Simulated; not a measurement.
DFT, PBE, plane waves, the program's default PAW files, spin-polarised: MnB2, long cell, atoms displaced (from the phase in space group 191, mp-585) (B18Mn9), 27 atoms, spin-polarised from a ferromagnetic start (5 μB on Mn). Basis and mesh were picked for this test and aren't claimed converged.

```yaml
cell: 2.99, 2.99, 27.88 Å; 90, 90, 120°
distance_to_the_nearest_atom: 1.63 to 2.27 Å
task: single point
k mesh: 6×6×1
hamiltonian.xc: pbe
kind_of_files: paw
scf.occupations.method: gaussian
scf.occupations.width: 0.05 eV
output.forces: true
magnetization.spin_polarized: true
binding of workers (--pin): off
k-point pools (--kpoint-pools): 1
memory maximum (--max-ram): 8GiB
accuracy: medium (default)
basis.precision: auto (default)
basis.xc_grid: 2 (default)
scf.eigensolver.kind: auto (default)
scf.convergence.dr2_threshold: 1e-07 (default)
scf.lower_state_search: light (default)
k-points after symmetry (for each spin): 20
bands_at_the_start: 144
electrons: 189
plane waves at Γ: 4077
cutoff (eV): 420
FFT grid: 20×20×192
symmetry_operations: 1
```

Settings of this run: scf.mixing.algorithm = auto, scf.mixing.preconditioner = none; 4 threads.

```
iteration  dr2 (eV)      Hψ
---------  --------  ------
1            6.89e1   20643
2            1.97e1   13316
3            1.50e4   14631
4            6.70e5  298888
5            5.30e4  159483
6            7.80e4  101451
7            4.64e4   66351
8            1.26e3   87484
9            6.58e3   51108
10           4.10e3   19242
11           3.79e3    8749
12           1.76e2   29096
13           1.64e1   10429
14           1.66e1   11900
…                 …       …
30          1.96e-3    5783
31          2.85e-2    6714
32          2.60e-2    7203
33          8.38e-2    7500
34          2.77e-2    7531
35          2.33e-3    6033
36          2.40e-3    5785
37          5.01e-4    5811
…                 …       …
52          8.11e-7    5935
53          2.17e-7    5807
54          4.48e-7    5830
55          3.75e-7    5807
56          4.48e-7    5781
57          4.91e-8    5764
58          1.96e-7    5904
59          5.92e-8   36068
```

It converged after 59 SCF iterations (all cycles of the run, searches included).

Task: The cycle is slow. Which setting should be changed?

Result: This is not unique; one that fits is scf.mixing.preconditioner = ldos (14 SCF iterations (all cycles of the run, searches included)) or scf.mixing.preconditioner = auto (default) (17 SCF iterations (all cycles of the run, searches included)) or scf.mixing.preconditioner = kerker (17 SCF iterations (all cycles of the run, searches included)) or scf.mixing.preconditioner = kerker_dos (17 SCF iterations (all cycles of the run, searches included)), all else kept. The other changes of this size gave: scf.mixing.preconditioner = local_kerker (23); scf.mixing.preconditioner = resta (59). The first change moves the result by: energy under 0.001 meV/atom, forces (largest component) 0.031 meV/Å, magnetization under 0.001 μB/atom, absolute magnetization under 0.001 μB/atom. Counts are of single runs.

Keys are those of the program.
